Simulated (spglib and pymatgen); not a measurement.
**Mg₂CrN₃ in Cmc2₁**

Space group Cmc2₁ (No. 36); a = 9.9566 Å, b = 5.8003 Å, c = 4.8944 Å, α = β = γ = 90.00°

| atom | site | symmetry | x | y | z |
|---|---|---|---|---|---|
| Mg | 8b | 1 | 0.1620 | 0.1705 | 0.0321 |
| Cr | 4a | m.. | 0.0000 | 0.6721 | 0.0221 |
| N | 8b | 1 | 0.3505 | 0.3159 | 0.0960 |
| N | 4a | m.. | 0.0000 | 0.3716 | 0.1497 |

Task: List all atoms of the conventional cell.

Result: 24 atoms, in fractional coordinates:

| atom | x | y | z |
|---|---|---|---|
| Mg | 0.1620 | 0.1705 | 0.0321 |
| Mg | 0.1620 | 0.8295 | 0.5321 |
| Mg | 0.3380 | 0.3295 | 0.5321 |
| Mg | 0.3380 | 0.6705 | 0.0321 |
| Mg | 0.6620 | 0.3295 | 0.5321 |
| Mg | 0.6620 | 0.6705 | 0.0321 |
| Mg | 0.8380 | 0.1705 | 0.0321 |
| Mg | 0.8380 | 0.8295 | 0.5321 |
| Cr | 0.0000 | 0.3279 | 0.5221 |
| Cr | 0.0000 | 0.6721 | 0.0221 |
| Cr | 0.5000 | 0.1721 | 0.0221 |
| Cr | 0.5000 | 0.8279 | 0.5221 |
| N | 0.1495 | 0.1841 | 0.5960 |
| N | 0.1495 | 0.8159 | 0.0960 |
| N | 0.3505 | 0.3159 | 0.0960 |
| N | 0.3505 | 0.6841 | 0.5960 |
| N | 0.6495 | 0.3159 | 0.0960 |
| N | 0.6495 | 0.6841 | 0.5960 |
| N | 0.8505 | 0.1841 | 0.5960 |
| N | 0.8505 | 0.8159 | 0.0960 |
| N | 0.0000 | 0.3716 | 0.1497 |
| N | 0.0000 | 0.6284 | 0.6497 |
| N | 0.5000 | 0.1284 | 0.6497 |
| N | 0.5000 | 0.8716 | 0.1497 |

Coordinates from mp-1029520 of the Materials Project (computed, not measured). Analysis: spglib and pymatgen, 0.01 Å.
